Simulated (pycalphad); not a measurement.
An equivalent pycalphad script:

```python
from pycalphad import Database, equilibrium, calculate, variables as v
import numpy as np
db = Database('COST507.tdb')
comps = ['AL', 'ZR', 'VA']
phases = ['AL2ZR', 'AL2ZR3', 'AL3ZR', 'AL3ZR2', 'AL3ZR5', 'AL4ZR5', 'ALZR', 'ALZR2', 'ALZR3', 'BCC_A2', 'FCC_A1', 'HCP_A3', 'LIQUID', 'OMEGA']
eq = equilibrium(db, comps, phases, {v.X('ZR'): 0.026, v.T: np.arange(1850, 499, -50), v.P: 101325, v.N: 1}, output=['HM', 'SM'])
```

CALPHAD calculation (pycalphad, COST 507 light-alloy database (1999)), 1 atm. These are 1990s assessments: newer ones move some temperatures and phases. Amounts are mole fractions of atoms. Kinetics are ignored, which matters at the lower temperatures.

Results at three of the temperatures:

```
T = 1450.00 K, P = 101325 Pa, N = 1 mol of atoms
G = -81818 J/mol, H = 41822 J/mol, S = 85.27 J/(mol K)  (SER reference)
chemical potentials (J/mol): Al -78873, Zr -192161
phase             fraction      x(Al)      x(Zr)
LIQUID              0.9746     0.9798     0.0202
AL3ZR               0.0254     0.7500     0.2500
```

```
T = 1300.00 K, P = 101325 Pa, N = 1 mol of atoms
G = -69355 J/mol, H = 35879 J/mol, S = 80.95 J/(mol K)  (SER reference)
chemical potentials (J/mol): Al -66154, Zr -189273
phase             fraction      x(Al)      x(Zr)
LIQUID              0.9256     0.9920     0.0080
AL3ZR               0.0744     0.7500     0.2500
```

```
T = 950.00 K, P = 101325 Pa, N = 1 mol of atoms
G = -42811 J/mol, H = 24069 J/mol, S = 70.40 J/(mol K)  (SER reference)
chemical potentials (J/mol): Al -39036, Zr -184207
phase             fraction      x(Al)      x(Zr)
LIQUID              0.8972     0.9997   0.000332
AL3ZR               0.1028     0.7500     0.2500
```

Changes of the phase set, refined by bisection:

| T (K) | phases above | phases below |
|---|---|---|
| 1495.7 | liquid | AL3ZR + liquid |
| 933.8 | AL3ZR + liquid | AL3ZR + fcc |

Database names, with the compositions (at.%) that they take in these runs: AL3ZR: Al 75 Zr 25.
